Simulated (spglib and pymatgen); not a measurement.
**Nd(PRu)2: a form to analyse**

Nd(PRu)2: tetragonal, a = 4.0384 Å, b = 4.0384 Å, c = 10.2808 Å, α = 90.00°, β = 90.00°, γ = 90.00°.

Problem. Compute d for (1 0 -1) and (-2 3 1) and their interplanar angle.

Solution. d(1 0 -1) = 3.759 Å, d(-2 3 1) = 1.113 Å, angle between normals 123.6°; both lie in the zone [313].

Problem. Compute d for (2 -1 -1) and (2 3 -2) and their interplanar angle.

Solution. d(2 -1 -1) = 1.779 Å, d(2 3 -2) = 1.094 Å, angle between normals 81.0°; both lie in the zone [528].

Problem. Compute d for (1 -1 0) and (322) and their interplanar angle.

Solution. d(1 -1 0) = 2.856 Å, d(322) = 1.094 Å, angle between normals 79.0°; both lie in the zone [-2 -2 5].

Coordinates from mp-568055 of the Materials Project (computed, not measured). Worked out with spglib and pymatgen to 0.01 Å.
